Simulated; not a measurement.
**Optical response of KScS2**

Wanted: where KScS2 starts to absorb, how strongly, and its refractive index.

Method: DFT, PBE, plane-wave PAW, default files, scalar-relativistic, independent-particle optical response without local fields.

## Step 1: The starting structure

It takes space group R-3m (No. 166, trigonal). The conventional cell has a = 3.811 Å, b = 3.811 Å, c = 21.719 Å, α = 90.00°, β = 90.00°, γ = 120.00°. Nearest to Sc lie 6 S at 2.61 Å. Nearest to K lie 6 S at 3.13 Å. Nearest to S lie 3 Sc at 2.61 Å and 3 K at 3.13 Å. Farther neighbours and most contacts between anions are not listed.

## Step 2: Ground state and bands

The self-consistent density comes first; it also tells whether there is a gap, which decides the occupations and the need for a Drude term.

This step: DFT, PBE, plane-wave PAW, default files, scalar-relativistic, ground state.

File input.yaml:

```yaml
crystal:
  lattice:
    - [1.9053, 1.1000254679, 7.2396666667]
    - [-1.9053, 1.1000254679, 7.2396666667]
    - [0.0, -2.2000509358, 7.2396666667]
  atoms:
    - { symbol: Sc, position: [0.5, 0.5, 0.5] }
    - { symbol: K, position: [0.0, 0.0, 0.0] }
    - { symbol: S, position: [0.76887, 0.76887, 0.76887] }
    - { symbol: S, position: [0.23113, 0.23113, 0.23113] }
kpoints:
  mp_grid: { grid: [7, 7, 7] }
  band_path:
    path:
      - [[0.0, 0.0, 0.0], [0.5, 0.0, 0.0], [0.5, 0.18205803, -0.18205803]]
      - [[0.81794197, 0.5, 0.18205803], [0.5, 0.5, 0.5], [0.0, 0.0, 0.0], [0.34102901, 0.0, -0.34102901]]
      - [[0.65897099, 0.34102901, 0.0], [0.5, 0.5, 0.0], [0.65897099, 0.65897099, 0.18205803], [0.5, 0.5, 0.5]]
      - [[0.5, 0.0, 0.0], [0.81794197, 0.34102901, 0.34102901]]
    npoints: 5
scf:
  occupations: { method: fermi_dirac, width: 0.05 }
  n_extra_bands: 8
hamiltonian:
  xc: pbe
  pseudopotentials: { kind: paw }
output:
  forces: true
  stress: true
  populations: true
  write_bands: true
```

Command:

```
$ dft run input.yaml --threads 4 --pin off --max-ram 8192MiB --backend cpu --events-out ev --progress --plain --runs-dir out
```

Numbers of over 12 decimals in the logs are rounded to 6 here.

The log of the run:

```text
basis.fft_grid_basis auto: the FFT boxes are laid along the combinations [[1, 0, -1], [0, 1, -1], [0, 0, 1]] of the cell's own vectors, 3.811, 3.811 and 7.567 Å long. The dense box has 27×27×54 points. Along the cell's own vectors, as sized, it would have 54×54×54, 4.00 times as many. Of the 12 symmetry operations that the crystal satisfies within crystal.symmetry.tolerance (time reversal apart; of a slab, those that [...]
scf.n_extra_bands = 8 over 16 filled bands (N_el = 32.0): the run solves 24 bands
Engine: dft, x86_64-unknown-linux-gnu
Pseudopotentials: kind: paw
Pseudopotential: Sc, paw, valence charge 11, recommended cutoff 420 eV (normal), Sc.paw
Pseudopotential: K, paw, valence charge 9, recommended cutoff 420 eV (normal), K.paw
Pseudopotential: S, paw, valence charge 6, recommended cutoff 420 eV (normal), S.paw
Functional definition: PBE
  parameter kappa = 0.804
  parameter beta = 0.066725
  exchange = pbe_x(kappa = kappa, mu = beta*pi^2/3)
  correlation = pbe_c(beta = beta)
Crystal: 4 atoms, lattice volume = 91.041 Å³
Basis set: ecut = 420 eV, 1777 PW (Γ), FFT grids on a1−a3, a2−a3, a3, exchange–correlation on 54×54×108 points (8 copies of the dense FFT grid, shifted against one another)
Bands: 24, of which v1, the nominal top of the filled ones, is band 16 counted from 1 (15 counted from 0)
Symmetry: 12 space group operations
Space group: R-3m (ITA 166), of the structure as read, at distance tolerance 4.5e-5 Å
k-points: 44 of 343
Non-local potential: Sc, projectors of the file, l = 0: 3, l = 1: 2, l = 2: 3, l = 3: 1
Non-local potential: K, projectors of the file, l = 0: 3, l = 1: 2, l = 2: 2
Non-local potential: S, projectors of the file, l = 0: 2, l = 1: 2, l = 2: 2
PAW form: soft (Blöchl's): semilocal exchange-correlation on the pseudo side does not see the compensation charge
PAW one-centre angular grid: Sc, 590 points (default); XC on 64 Gauss nodes
PAW one-centre angular grid: K, 110 points (default); XC on 64 Gauss nodes
PAW one-centre angular grid: S, 110 points (default); XC on 64 Gauss nodes
Initial density: superposition of atomic densities (neutral atoms: chi_scale 0, normalization atom), corrected by the library's trained network
Initial wavefunctions: pseudopotential atomic-orbital guess
Functional: x = pbe(κ = 0.804, μ = 0.219515), c = pbe(β = 0.066725)
SCF iter   1: F=—  HF=-5484.800248 eV  |F-HF|=—  |Δ(HF+E_count)|=         —  Δρ=6.91e-4  dr2=5.57e-4  ethr=1.77e-3  ⟨swp⟩=6.4  Hψ=5386  notcnv=0  defer=2
preconditioner: auto → Resta (q_TF=auto, 2.292 Å⁻¹)  ε∞=3.7  [insulator: Δε(μ)=1.766 eV  Ē_g=11.079 eV  σ=0.050 eV  W_gap=1.00  n_scr=22 (ndim 8)  ℏωp=18.3 eV  f_vac=0.023  D(μ)=0.00/eV (n_scr^D=0)  ε∞_Penn≈3.7]
SCF iter   2: F=—  HF=-5484.799555 eV  |F-HF|=—  |Δ(HF+E_count)|=   6.94e-4  Δρ=2.96e-4  dr2=9.30e-5  ethr=1.74e-6  ⟨swp⟩=2.1  Hψ=2044  notcnv=0  defer=12
SCF iter   3: F=—  HF=-5484.799569 eV  |F-HF|=—  |Δ(HF+E_count)|=   1.41e-5  Δρ=1.56e-4  dr2=1.86e-5  ethr=2.91e-7  ⟨swp⟩=2.1  Hψ=1193  notcnv=0  defer=12
SCF iter   4: F=—  HF=-5484.799600 eV  |F-HF|=—  |Δ(HF+E_count)|=   3.13e-5  Δρ=5.28e-5  dr2=2.88e-6  ethr=5.81e-8  ⟨swp⟩=2.0  Hψ=1244  notcnv=0  defer=12
iter 5 did not close the SCF: its close was put off for the readings that it lacked (scf_convergence_deferred on its scf_iter line)
SCF iter   5: F=-5484.799605 eV  HF=-5484.799605 eV  |F-HF|=2.05e-7  |Δ(HF+E_count)|=   4.62e-6  Δρ=9.89e-6  dr2=9.87e-8  ethr=9.01e-9  ⟨swp⟩=2.0  Hψ=1259  notcnv=0  defer=12
SCF iter   6: F=-5484.799605 eV  HF=-5484.799605 eV  |F-HF|=3.94e-9  |Δ(HF+E_count)|=   2.33e-7  Δρ=1.44e-6  dr2=5.03e-9  ethr=3.08e-10  ⟨swp⟩=5.9  Hψ=4233  notcnv=0
SCF 1 converged in 6 iterations: F = -5484.799605 eV  dr2 = 5.03e-9
  greatest PAW one-centre occupation: 0.998 electrons in one spin orbital (limit 2), on the Sc atom at site 0 (counted from 0), in its partial waves of l = 0
NSCF: frozen V_eff on 49 k-points
SCF converged after 6 iterations
Free energy (F): -5484.799605 eV
Harris-Foulkes:  -5484.799605 eV  (|F-HF|=3.94e-9)
Internal energy: -5484.799605 eV  (E = F + TS)
E sigma→0 (E₀):  -5484.799605 eV
Fermi energy:    7.040022 eV
--- Per-component energies (eV) ---
  E_band       = -269.055652
  E_kinetic    = 732.271303
  E_local      = -1757.681287  (includes V_loc(G=0)·N_el)
  E_nonlocal   = 149.005207
  E_hartree    = 616.915464
  E_xc         = -437.121959
  E_vxc        = -473.390808  (∫ρ·V_xc dr)
  E_paw        = -2936.881672  (= ΣΔE_a)
  E_vpaw       = -153.091946  (= ΣTr[D̂ρ^β])
  E_aug_tail   = 0.000010  (compensation charges beyond the density's cutoff)
  E_ewald      = -1851.306671
  E_smearing   = -0.000000  (= −TS)
  E_closure    = -0.000000  (closes the sum)
  Σ components = -5484.799605   (vs F -5484.799605, Δ=0.00e0)
--- Forces (eV/Å), atoms counted from 1 ---
  atom   1  Sc    -0.00000000     0.00000000     0.00000000
  atom   2  K     -0.00000000    -0.00000000     0.00000000
  atom   3  S      0.00000000    -0.00000000    -0.03083508
  atom   4  S      0.00000000     0.00000000     0.03083508
  max |Σ_I F_I| component: 3.47e-18 eV/Å
--- Stress (GPa, compression-positive) ---
        1.283441       0.000000       0.000000
        0.000000       1.283441       0.000000
       -0.000000       0.000000       1.177466
  P = ⅓ Tr σ = 1.2481 GPa (12.481 kbar)
--- Band table (eV; the first three rows and the last of 44) ---
  k-point 0: bands = [... 12 lower, 4.4065, 5.7342, 6.1623, 6.1623, 8.6290, 8.6290, 8.8578, 10.1385, ... 4 higher]
  k-point 1: bands = [... 12 lower, 4.4535, 5.2435, 5.7935, 5.8527, 8.5976, 8.9618, 9.1072, 10.1922, ... 4 higher]
  k-point 2: bands = [... 12 lower, 4.0768, 4.5506, 5.3557, 5.5008, 8.3779, 9.3922, 9.5563, 10.2069, ... 4 higher]
  k-point 43: bands = [... 12 lower, 4.4793, 5.3010, 5.3756, 5.8011, 8.5486, 8.9588, 9.3632, 10.0820, ... 4 higher]
--- Löwdin populations: 4 sites ---
  site symbol       q [e]
     0     Sc     10.1267
     1      K      8.2687
     2      S      6.7274
     3      S      6.7274
  spilling = 0.004679 (of n_electrons = 32.000000)
```

It took 4.4 s on 4 threads of Intel Xeon at 2.50GHz (Skylake/Cascade Lake), shared host; peak memory 0.47 GiB.

The column dr2 measures how far the density is from self-consistency, as an energy; F and HF (Harris–Foulkes) agree once it is small.

Numbers from this step:

- free energy: -5484.7996 eV
- Fermi energy: 7.040 eV
- gap by band count: 1.781 eV
- electrons: 32
- symmetry operations: 12
- pressure: 1.248 GPa
- volume: 91.04 Å³
- gap on the path: 1.745 eV
- least direct gap on the path: 2.467 eV

There is a gap, 1.74 eV on the path, so no carriers' term is needed. The cell is left with a pressure of 1.2 GPa and forces up to 0.03 eV/Å, as it stands unrelaxed at this level.

The electronic bands at the labelled points (eV, zero at the Fermi level; v1 is the highest filled band, c1 the lowest empty one):

| point | v4 | v3 | v2 | v1 | c1 | c2 | c3 | c4 |
| --- | --- | --- | --- | --- | --- | --- | --- | --- |
| Γ | -2.63 | -1.31 | -0.88 | -0.88 | 1.59 | 1.59 | 1.82 | 3.10 |
| 0.60 of the way | -3.00 | -2.48 | -1.73 | -1.59 | 1.32 | 2.38 | 2.54 | 3.21 |
| L | -2.50 | -2.42 | -2.38 | -2.02 | 1.16 | 2.55 | 2.62 | 3.81 |
| 0.60 of the way | -3.08 | -2.62 | -2.35 | -2.33 | 1.77 | 2.44 | 2.50 | 3.37 |
| B1 | -3.51 | -2.58 | -2.38 | -2.36 | 1.85 | 2.39 | 2.47 | 3.59 |
| jump to B | -3.51 | -2.58 | -2.38 | -2.36 | 1.85 | 2.39 | 2.47 | 3.59 |
| 0.40 of the way | -2.76 | -2.60 | -2.13 | -1.64 | 1.71 | 1.87 | 2.62 | 3.40 |
| Z | -2.59 | -2.21 | -0.98 | -0.98 | 1.61 | 1.61 | 2.08 | 3.64 |
| 0.40 of the way | -2.61 | -1.88 | -0.94 | -0.94 | 1.60 | 1.60 | 2.02 | 3.48 |
| Γ | -2.63 | -1.31 | -0.88 | -0.88 | 1.59 | 1.59 | 1.82 | 3.10 |
| 0.60 of the way | -2.98 | -2.71 | -2.26 | -1.74 | 1.82 | 2.15 | 2.61 | 3.11 |
| X | -3.55 | -2.58 | -2.39 | -2.36 | 1.86 | 2.42 | 2.45 | 3.55 |
| jump to Q | -3.55 | -2.58 | -2.39 | -2.36 | 1.86 | 2.42 | 2.45 | 3.55 |
| 0.40 of the way | -3.00 | -2.57 | -2.36 | -2.19 | 1.49 | 2.47 | 2.50 | 3.57 |
| F | -2.65 | -2.49 | -1.99 | -1.93 | 0.87 | 2.54 | 2.62 | 3.70 |
| 0.40 of the way | -2.64 | -2.48 | -2.00 | -1.93 | 0.88 | 2.54 | 2.62 | 3.70 |
| P1 | -2.63 | -2.48 | -2.03 | -1.94 | 0.93 | 2.54 | 2.62 | 3.72 |
| 0.40 of the way | -2.67 | -2.50 | -1.67 | -1.55 | 1.15 | 2.35 | 2.49 | 3.15 |
| Z | -2.59 | -2.21 | -0.98 | -0.98 | 1.61 | 1.61 | 2.08 | 3.64 |
| jump to L | -2.50 | -2.42 | -2.38 | -2.02 | 1.16 | 2.55 | 2.62 | 3.81 |
| 0.60 of the way | -2.58 | -2.45 | -2.19 | -1.98 | 1.05 | 2.55 | 2.62 | 3.79 |
| P | -2.63 | -2.48 | -2.03 | -1.94 | 0.93 | 2.54 | 2.62 | 3.72 |

## Step 3: Spectrum

With the density converged, the vertical transitions are summed over the zone.

This step: DFT, PBE, plane-wave PAW, default files, scalar-relativistic, independent-particle optical response without local fields.

input.yaml, the sections that differ from step 2:

```yaml
kpoints:
  mp_grid: { grid: [7, 7, 7] }
scf:
  occupations: { method: fixed }
output:
  optics:
    e_range: [0, 14]
    de: 0.05
    sigma: 0.1
    nscf_kmesh: { grid: [8, 8, 8] }
    bands: { spectra_wanted_up_to: 14 }
# crystal, hamiltonian: as in step 2
```

The log of the run:

```text
[...]
Crystal: 4 atoms, lattice volume = 91.041 Å³
Basis set: ecut = 420 eV, 1777 PW (Γ), FFT grids on a1−a3, a2−a3, a3
Bands: 20, of which v1, the nominal top of the filled ones, is band 16 counted from 1 (15 counted from 0)
Symmetry: 12 space group operations
[...]
k-points: 44 of 343
[...]
SCF iter   1: F=—  HF=-5484.800137 eV  |F-HF|=—  |Δ(HF+E_count)|=         —  Δρ=6.98e-4  dr2=5.76e-4  ethr=1.77e-3  ⟨swp⟩=4.3  Hψ=3883  notcnv=0  defer=47
[...]
SCF iter   8: F=-5484.799642 eV  HF=-5484.799642 eV  |F-HF|=2.73e-12  |Δ(HF+E_count)|=  7.91e-11  Δρ=6.12e-8  dr2=4.52e-12  ethr=1.00e-12  ⟨swp⟩=4.8  Hψ=3271  notcnv=0
SCF 1 converged in 8 iterations: F = -5484.799642 eV  dr2 = 4.52e-12
[...]
NSCF: frozen V_eff on 65 k-points
[...]
output.optics: what the bands over the 44 summed would add to eps1, eps2 and the energy-loss function is held between a lower and an upper bound (8 Lanczos steps). eps1, eps2 and their loss function (loss_summed_bands) are given on every row as the summed bands alone make them. Along an axis, on a row where the two bounds hold the loss function to about 1 % of the greater of itself and 0.5 % of |1/eps|, its cell (loss_completed) is given, with the completed eps1 and eps2 that it is formed of (a cell that is left empty reads nan in the table and null in the record). The two bounds hold it so along every axis on all 281 rows up to 14.000 eV. [rest of the remark cut]
SCF converged after 8 iterations
Free energy (F): -5484.799642 eV
[...]
Internal energy: -5484.799642 eV  (E = F + TS)
E sigma→0 (E₀):  -5484.799642 eV
Fermi energy:    6.162247 eV
[...]
--- Band table (eV; the first three rows and the last of 44) ---
  k-point 0: bands = [... 12 lower, 4.4065, 5.7341, 6.1622, 6.1622, 8.6290, 8.6290, 8.8578, 10.1385]
  k-point 1: bands = [... 12 lower, 4.4535, 5.2434, 5.7935, 5.8526, 8.5976, 8.9618, 9.1072, 10.1922]
  k-point 2: bands = [... 12 lower, 4.0768, 4.5505, 5.3557, 5.5008, 8.3779, 9.3922, 9.5563, 10.2069]
  k-point 43: bands = [... 12 lower, 4.4793, 5.3010, 5.3756, 5.8010, 8.5486, 8.9588, 9.3632, 10.0820]
```

The job ended after 74 s (4 threads; peak memory 1.3 GiB; 4.7 min of CPU time).

Numbers from this step:

```
electronic dielectric constant ε∞, mean over x, y and z (by symmetry where fewer were run)                                                          : 6.388
absorption onset, first axis (α over 10⁴ cm⁻¹, or the direct gap if that lies higher)                                                               : 2.467 eV
main peak of Im epsilon, first axis                                                                                                                 : 2.926 eV
photocurrent from vertical transitions in a film 500 nm thick on a perfect mirror (two passes), AM1.5G, no front reflection, all carriers collected : 6.606 mA/cm²
least direct gap on the mesh                                                                                                                        : 2.467 eV
bands summed                                                                                                                                        : 44
spectra valid up to                                                                                                                                 : 17.73 eV
program's estimate of the k-sum error in Im epsilon                                                                                                 : 0.09 %
electrons in the f-sum                                                                                                                              : 23.44
```

The Im ε by photon energy; read off at these points:

```
photon energy (eV)  E ∥ x or y   E ∥ z
             2.250      9.4e-4  1.5e-5
             2.500        1.56  0.0410
             2.750        8.41    2.25
             2.950        12.7    3.90
             3.000        12.4    3.86
             3.250        8.00    4.33
             3.500        4.11    3.65
             3.750        3.13    3.55
             4.000        3.19    3.33
             4.250        5.62    2.77
             4.500        9.15    6.07
             4.600        10.1    7.82
             4.750        9.13    9.89
             4.800        8.87    10.1
             5.000        7.43    7.77
             5.250        6.25    6.08
             5.500        7.01    5.52
             5.750        6.74    6.44
             6.000        5.32    4.02
             6.250        5.31    4.12
             6.500        2.85    4.69
             6.750        2.86    5.13
             7.000        2.58    5.65
             7.250        2.99    4.06
             7.500        4.78    6.76
             7.600        5.03    7.50
             7.750        4.45    6.78
             8.000        3.80    5.17
             8.250        2.99    4.43
             8.500        2.85    3.54
             8.750        2.57    3.36
             9.000        3.30    3.50
             9.250        3.68    3.35
             9.500        3.03    3.08
             9.750        3.16    2.88
            10.000        3.10    3.13
            10.250        2.52    2.63
            10.500        2.08    2.16
            10.750        2.10    2.21
            11.000        2.28    2.17
            11.250        2.30    2.48
            11.500        2.18    2.34
            11.750        1.93    2.09
            12.000        2.01    1.94
            12.250        2.18    2.26
            12.500        1.90    1.85
            12.750        1.68    1.47
            13.000        1.65    1.66
            13.250        1.39    1.75
            13.500        1.24    1.22
            13.750        1.12   0.840
            14.000       0.892   0.675
```

Table of Re ε by photon energy:

```csv
photon energy (eV),E ∥ x or y,E ∥ z
0.0,6.74,5.68
0.5,6.83,5.72
1.0,7.10,5.87
1.5,7.66,6.16
2.0,8.89,6.72
2.5,13.9,8.24
3.0,6.71,7.97
3.5,2.78,6.20
4.0,6.40,6.17
4.5,7.24,9.66
5.0,1.33,2.44
5.5,1.32,2.95
6.0,0.636,1.98
6.5,-0.668,3.12
7.0,1.13,1.66
7.5,2.00,3.11
8.0,-0.00812,-0.847
8.5,0.393,-0.681
9.0,1.06,-0.324
9.5,0.00476,-0.344
10.0,-0.409,-0.539
10.5,-0.260,-0.291
11.0,0.0675,-0.00469
11.5,-0.228,-0.315
12.0,-0.0573,-0.147
12.5,-0.498,-1.07
13.0,-0.429,-0.244
13.5,-0.424,-0.928
14.0,-0.313,-0.448
```

(Continued in part 2 of 2.)

[Logs are printed without paths, hosts, clocks, repeated set-up lines and the standing remarks that a program may print on its own settings, such as how far it seeks lower states.]

[Hosts, paths, dates, database ids (printed as entryN), source tags and the programs' standing remarks are cut or masked in the printed files.]
